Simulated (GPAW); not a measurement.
# Al2Te2 monolayer in an electric field, part 2 of 2

Wanted: the out-of-plane polarisability of Al2Te2 monolayer.

GPAW 26.7.0; GPAW, PAW setups; layer in a repeated cell with vacuum, relaxation of atoms and in-plane cell (the session's first sound run).

So far. Step 5 (In a field): The dipole is now -0.0598 e Å, against -1.9e-4 in the run without a field.

## Step 8: In a field

The input, run.py:

```python
import json
import numpy as np
from ase import Atoms
from gpaw import GPAW, PW
from gpaw.external import ConstantElectricField

slab = Atoms(
    ['Te', 'Al', 'Al', 'Te'],
    positions=[
        [0.00000, 2.37437, 9.00000],
        [-0.00000, -0.00000, 10.28160],
        [0.00000, -0.00000, 12.85654],
        [-0.00000, 2.37437, 14.13814]],
    cell=[[4.11253, 0.0, 0.0], [-2.05626, 3.56155, 0.0], [0.0, 0.0, 23.1381]],
    pbc=[True, True, False])

slab.calc = GPAW(mode=PW(400), xc='PBE', kpts={'size': (9, 9, 1), 'gamma': True},
                 occupations={'name': 'fermi-dirac', 'width': 0.05}, nbands='200%',
                 convergence={'density': 1e-05}, maxiter=200,
                 poissonsolver={'dipolelayer': 'xy'},
                 external=ConstantElectricField(0.1, [0, 0, 1]),
                 symmetry={'tolerance': 1e-3}, txt='slab.txt')
result = {}
energy = slab.get_potential_energy()
fermi = slab.calc.get_fermi_level()
v = slab.calc.get_electrostatic_potential().mean((0, 1)) - fermi
n = slab.calc.get_pseudo_density().mean((0, 1))
L = slab.cell[2, 2]
z = np.arange(len(v)) * L / len(v)
low, high = slab.positions[:, 2].min(), slab.positions[:, 2].max()
below, above = np.interp([low - 6.8, high + 6.8], z, v)
slopes = [np.interp(x, z, np.gradient(v, z)) for x in (low - 6.8, high + 6.8)]
eps = np.array([[slab.calc.get_eigenvalues(k, s) for k in range(len(slab.calc.get_ibz_k_points()))]
                for s in range(slab.calc.get_number_of_spins())]) - fermi
top, bottom = eps[eps < 0].max(), eps[eps > 0].min()
dipole = slab.get_dipole_moment()[2]
print(f'energy {energy:.4f} eV, Fermi level {fermi:.4f} eV, dipole {dipole:.5f} e A')
print(f'potential 6.8 A off the faces, from the Fermi level: lower {below:.4f} eV, upper {above:.4f} eV')
print(f'slope of the potential there: lower {slopes[0]:.5f}, upper {slopes[1]:.5f} eV/A')
print(f'nearest levels on the mesh: {top:.4f} and {bottom:.4f} eV')
print('magnetic moment', round(slab.get_magnetic_moment(), 3))
result.update(energy=energy, fermi=fermi, dipole=dipole, below=below, above=above, slopes=slopes, edges=[top, bottom],
              z=z.tolist(), v=v.tolist(), n=n.tolist(), positions=slab.positions.tolist(),
              forces=slab.get_forces(apply_constraint=False).tolist(), moments=slab.get_magnetic_moments().tolist())
json.dump(result, open('result.json', 'w'))
```

Launch:

```console
$ OMP_NUM_THREADS=1 OPENBLAS_NUM_THREADS=1 python run.py
```

Run time: 37 s. Hardware: 1 thread of Intel Xeon 6975P-C (Granite Rapids), shared host; peak memory 0.33 GiB.

Electrostatic potential energy of an electron (without an applied field's), less the Fermi level, planar mean against z:

z (Å), electrostatic potential energy of an electron (without an applied field's), less the Fermi level, planar mean (eV) and a bar from the least value:
```
        0        4.4 #############################
        1        4.8 ##############################
        2        4.8 ##############################
        3        4.8 ##############################
        4        4.8 ##############################
        5        4.8 ##############################
        6        4.8 ##############################
        7        4.6 ##############################
        8        1.7 #########################
        9      -15.1 
       10       -6.9 ############
       11       -0.1 #######################
       12        0.9 ########################
       13       -7.5 ############
       14      -15.0 
       15       -0.3 ######################
       16        3.8 ############################
       17        4.0 #############################
       18        4.1 #############################
       19        4.1 #############################
       20        4.1 #############################
       21        4.1 #############################
       22        4.1 #############################
       23        4.3 #############################
```

The dipole is now 0.0598 e Å, against -1.9e-4 in the run without a field.

## Step 9: In a field

Changes to run.py since step 8:

```diff
@@ -20,3 +20,3 @@
                  poissonsolver={'dipolelayer': 'xy'},
-                 external=ConstantElectricField(0.1, [0, 0, 1]),
+                 external=ConstantElectricField(0.2, [0, 0, 1]),
                  symmetry={'tolerance': 1e-3}, txt='slab.txt')
```

Wall time 38 s (1 thread); peak memory 0.33 GiB.

The dipole is now 0.120 e Å, against -1.9e-4 in the run without a field.

## Step 10: In a field

Changes to run.py since step 9:

```diff
@@ -20,3 +20,3 @@
                  poissonsolver={'dipolelayer': 'xy'},
-                 external=ConstantElectricField(0.2, [0, 0, 1]),
+                 external=ConstantElectricField(0.3, [0, 0, 1]),
                  symmetry={'tolerance': 1e-3}, txt='slab.txt')
```

Elapsed: 35 s, on 1 thread; peak memory 0.33 GiB.

The dipole is now 0.179 e Å, against -1.9e-4 in the run without a field.

## Step 11: The series

The members are put on one axis.

This step: induced dipole against applied field (GPAW 26.7.0).

Table of dipole along the normal by field:

```csv
field (V/Å),dipole along the normal (e·Å)
-0.200,-0.120
-0.100,-0.0598
-0.050,-0.0299
0.000,-1.9e-4
0.050,0.0299
0.100,0.0598
0.200,0.120
0.300,0.179
```

## Step 12: A changed run

One more run, with changed settings.

This step: GPAW, PAW setups; slab in vacuum (GPAW 26.7.0).

Changes to run.py since step 10:

```diff
@@ -4,3 +4,2 @@
 from gpaw import GPAW, PW
-from gpaw.external import ConstantElectricField
 
@@ -18,5 +17,4 @@
                  occupations={'name': 'fermi-dirac', 'width': 0.05}, nbands='200%',
-                 convergence={'density': 1e-05}, maxiter=200,
+                 convergence={'density': 1e-05}, maxiter=3,
                  poissonsolver={'dipolelayer': 'xy'},
-                 external=ConstantElectricField(0.3, [0, 0, 1]),
                  symmetry={'tolerance': 1e-3}, txt='slab.txt')
```

It took 4.6 s on 1 thread; peak memory 0.22 GiB.

The run stopped without converging, so none of its numbers is a property of the system.

The fault put into the input: too few SCF iterations (maxiter = 3).

## Step 13: Outcome

```
work function, upper and lower face (Fermi level placed in the gap by the smearing) : 4.418 and 4.424 eV
ionisation energy from the upper face (highest filled level on the mesh)            : 5.37 eV
electron affinity from the upper face (lowest empty Kohn-Sham level on the mesh)    : 3.50 eV
dipole along the normal                                                             : -1.9e-4 e Å, near the numerical noise
induced dipole per field                                                            : 0.598 e Å per V/Å
out-of-plane polarisability per area, α/(ε0 A)                                      : 7.39 Å
```

What this shows: The field induces 0.598 e Å per V/Å, a polarisable thickness α/(ε0 A) of 7.39 Å beside 5.14 Å between the outermost nuclei. A perfect conductor would give the distance between its two image planes; a dielectric of thickness t gives t(1 - 1/ε). The levels nearest the Fermi level on the mesh lie 1.87 eV apart, so the slab is gapped there: the smearing puts the Fermi level inside the gap, and from either face the ionisation energy is the work function plus 0.95 eV. Both are Kohn-Sham levels on the mesh, and semilocal gaps are too small, so the affinity tends to come out too large and the ionisation energy too small. The induced dipole is linear in the field over this range. With elements this heavy, spin-orbit coupling can move band edges by tenths of an eV. The layer's cell and atoms come from the relaxation; spin-orbit coupling and temperature are left out.

[Logs are printed without paths, hosts, clocks, repeated set-up lines and the standing remarks that a program may print on its own settings, such as how far it seeks lower states.]

[Hosts, paths, dates, database ids (printed as entryN), source tags and the programs' standing remarks are cut or masked in the printed files.]
